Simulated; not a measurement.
Consider the energy of one form of CsEuCl3 over another. The value is E(A) − E(B), in meV per atom.

A: CsEuCl3 (Pnma), 20 atoms in the cell; this is a cell from a database of computed structures that this text hasn't matched to a measured one; spin state with PBE: parallel moments, net moment 28.0 μB a cell, k-point mesh 5×4×3 on the run's own vectors.
```
CsEuCl3
1.0
    0.00000     0.00000     7.90066
    8.04709     0.00000     0.00000
    0.00000    11.29616     0.00000
Cs Eu Cl
4 4 12
Direct
  0.00938   0.45910   0.25000
  0.99062   0.54090   0.75000
  0.50938   0.04090   0.75000
  0.49062   0.95910   0.25000
  0.00000   0.00000   0.00000
  0.50000   0.50000   0.00000
  0.50000   0.50000   0.50000
  0.00000   0.00000   0.50000
  0.28863   0.21252   0.03257
  0.71137   0.78748   0.96743
  0.78863   0.28748   0.96743
  0.21137   0.71252   0.03257
  0.21137   0.71252   0.46743
  0.78863   0.28748   0.53257
  0.71137   0.78748   0.53257
  0.28863   0.21252   0.46743
  0.56112   0.51486   0.25000
  0.43888   0.48514   0.75000
  0.06112   0.98514   0.75000
  0.93888   0.01486   0.25000
```

B: CsEuCl3 (cubic perovskite, Pm-3m), 5 atoms in the cell; this is a cell from a database of computed structures that this text hasn't matched to a measured one; spin state with PBE: net moment 7.0 μB a cell, k-point mesh 6×6×6 on the run's own vectors.
```
CELL_PARAMETERS angstrom
      5.67731     0.00000     0.00000
      0.00000     5.67731     0.00000
      0.00000     0.00000     5.67731
ATOMIC_POSITIONS crystal
  Cs 0.00000 0.00000 0.00000
  Eu 0.50000 0.50000 0.50000
  Cl 0.50000 0.50000 0.00000
  Cl 0.00000 0.50000 0.50000
  Cl 0.50000 0.00000 0.50000
```

Plane-wave PAW calculations with the program, its default PAW set, cutoff 420 eV, 500 eV for r2SCAN. The structures are at rest with PBE; other levels are single points on them. Neutral cells; Fermi-Dirac smearing of at most 0.05 eV in the solids, energies taken to zero width. The lattices are those relaxed with PBE, so at other levels the solids can be strained, which adds to the spread. Larger cells are relaxed from a start prepared with the learned potential CHGNet, on a coarser mesh till forces fall under 0.03 eV/Å, which some starts already meet. A dispersion term (D3(BJ), or D4 for r2SCAN) was computed beside these levels and is taken off wherever the name lacks it. Nuclei at rest; no vibrational terms. Cells are local rest points, mostly with their start's symmetry. The runs are scalar-relativistic, without spin-orbit coupling. Runs with 4f elements can settle in higher electronic states, so these values are less sure. No search over spin orders was made beyond those shown. Where moments are parallel, another order may lie lower.

Levels: PBE, PBE+D3(BJ), LDA, RPBE, r2SCAN, r2SCAN+D4.

**Question.** Say for each level which of the two is the more stable.

**Answer.** CsEuCl3 (Pnma) (A): PBE (-10), PBE+D3(BJ) (-12), LDA (-18), r2SCAN (-11), r2SCAN+D4 (-12); too close to call: RPBE (-4) (values in meV/atom; within 4 meV/atom of zero counts as too close to call). The levels shown span 14 meV/atom, from LDA (-18) to RPBE (-4).
